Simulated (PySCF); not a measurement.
Gas-phase reaction: InH + 2 HCl → InHCl2 + H2

Energies from PySCF (xtb for GFN2), thermal terms from the rigid-rotor harmonic-oscillator model, ideal gas at 1 bar. † marks an energy on the PBE0/def2-TZVP geometry and frequencies; other levels use their own. CCSD(T) freezes the core. All species are closed-shell singlets. In: scalar-relativistic def2 core potential, no spin-orbit coupling. InH, InHCl2: computed as isolated molecules; such fragments, hydroxides, amides, oligomers or adducts are transient or little studied in the gas. CCSD(T) isn't extrapolated to the basis-set limit; its ΔH°(298 K) is -206.1 kJ in def2-SVP and -211.4 kJ in def2-TZVPP. The harmonic model lacks anharmonicity and excited electronic states, which grow with temperature; levels with a mode under 35 cm⁻¹ are left out. Soft modes under 120 cm⁻¹ make the harmonic entropy rough for InHCl2.

ΔH° and ΔS° at 298 K: CCSD(T)/def2-TZVPP† -211 kJ, -137 J/K; GFN2-xTB -187 kJ, -133 J/K; HF/def2-TZVP† -218 kJ, -137 J/K.

Q: With the heat capacities included, give log10 K (1 bar) at 600, 1000, 1200, 1800, 2500 K from CCSD(T)/def2-TZVPP†, GFN2-xTB, HF/def2-TZVP†.

A: 
| T (K) | CCSD(T)/def2-TZVPP† | GFN2-xTB | HF/def2-TZVP† |
|---|---|---|---|
| 600 | 11.3 | 9.4 | 11.9 |
| 1000 | 4.2 | 3.1 | 4.5 |
| 1200 | 2.4 | 1.5 | 2.7 |
| 1800 | -0.5 | -1.0 | -0.3 |
| 2500 | -2.1 | -2.4 | -1.9 |
